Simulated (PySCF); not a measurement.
All values below come from PBE-D3(BJ)/def2-TZVP // PBE-D3(BJ)/def2-SVP in PySCF 2.14.0. All species are isolated molecules in the gas phase. One relaxed conformer stands for a flexible species; it need not be the lowest. 

Reference species: [Zr(OH)4] (neutral, multiplicity 1).

```
Quantity                Value
-------------------  --------
coordination number         4
LUMO                 -0.64 eV
```

Changed species: [Zr(OH)3(H)] (1 of 4 OH replaced by H; the reference has 0 of 4 OH replaced by H).

### Question
Predict the effect on the coordination number and LUMO.

### Answer
the coordination number hardly moves; the LUMO falls by 0.44 eV, to -1.08 eV.
